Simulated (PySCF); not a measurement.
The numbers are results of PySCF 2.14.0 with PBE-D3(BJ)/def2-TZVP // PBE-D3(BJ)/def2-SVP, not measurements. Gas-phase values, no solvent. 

Reference species: [Ta(F)5] (neutral, multiplicity 1).

```json
{
 "coordination_number": "5",
 "mean_distance_from_the_central_atom_to_its_bonded_neighbours": "1.881 Å"
}
```

Changed species: [Ta(F)2(CH3)3] (3 of 5 F replaced by CH3; the reference has 0 of 5 F replaced by CH3).

Problem. Give the shifts of the coordination number and mean distance from the central atom to its bonded neighbours.

Solution. the coordination number stays essentially unchanged; the mean distance from the central atom to its bonded neighbours rises by 0.184 Å, to 2.065 Å.
